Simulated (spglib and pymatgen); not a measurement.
Simulated powder pattern, Cu Kα1, λ = 1.54056 Å (kinematic, ideal powder, no thermal factors, no anomalous dispersion; the 14 strongest lines at most, above 1 %, up to 2θ = 90°):

```csv
2θ (°),I/Imax (%)
22.50,19
23.20,65
26.24,24
32.54,100
35.31,86
35.78,37
40.77,58
42.68,65
45.92,26
63.06,30
64.29,19
65.69,27
69.04,22
82.56,19
```

Problem. Pick the candidate that matches the pattern.
A. ScFeC2, P4/nmm, origin choice 1 (No. 129), a = b = 3.3542 Å, c = 7.3150 Å, α = β = γ = 90.00°
B. Sc6FeSb2, P-62m (No. 189), a = b = 7.6609 Å, c = 3.9491 Å, α = β = 90.00°, γ = 120.00°
C. NdScSb, I4/mmm (No. 139), a = b = 4.4825 Å, c = 16.5148 Å, α = β = γ = 90.00°
D. CeScSb, I4/mmm (No. 139), a = b = 4.4611 Å, c = 16.6397 Å, α = β = γ = 90.00°

Solution. B, Sc6FeSb2, P-62m (No. 189), a = b = 7.6609 Å, c = 3.9491 Å, α = β = 90.00°, γ = 120.00°

Other candidates: NdScSb, DFT-relaxed, Materials Project mp-1077443; CeScSb, DFT-relaxed, Materials Project mp-1077197; ScFeC2, DFT-relaxed, Materials Project mp-1080113.

Coordinates from mp-11201 of the Materials Project (computed, not measured). By spglib and pymatgen, symprec 0.01 Å.
